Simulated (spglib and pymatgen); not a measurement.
Space group Cmcm (No. 63); a = 4.2426 Å, b = 16.1910 Å, c = 11.0252 Å, α = 90.00°, β = 90.00°, γ = 90.00°

| atom | site | symmetry | x | y | z |
|---|---|---|---|---|---|
| Cs | 4c | m2m | 0.0000 | 0.2575 | 0.2500 |
| Ho | 4a | 2/m.. | 0.0000 | 0.0000 | 0.0000 |
| Mn | 4c | m2m | 0.0000 | 0.5371 | 0.2500 |
| Se | 8f | m.. | 0.0000 | 0.6152 | 0.0560 |
| Se | 4c | m2m | 0.0000 | 0.0540 | 0.7500 |

Q: Which reflections appear in the electron diffraction pattern down [010]?

A: one of each Friedel pair, out to 0.59 1/Å (kinematic intensities, thin crystal, no double diffraction; above 0.5 % of the strongest):

```tsv
hkl	g (1/Å)	d (Å)	I (%)
002	0.181	5.513	1.1
004	0.363	2.756	90
200	0.471	2.121	100
006	0.544	1.838	12
204	0.595	1.681	37
2 0 -4	0.595	1.681	37
```

Structure: Materials Project mp-1213649, relaxed with DFT. Worked out with spglib and pymatgen to 0.01 Å.
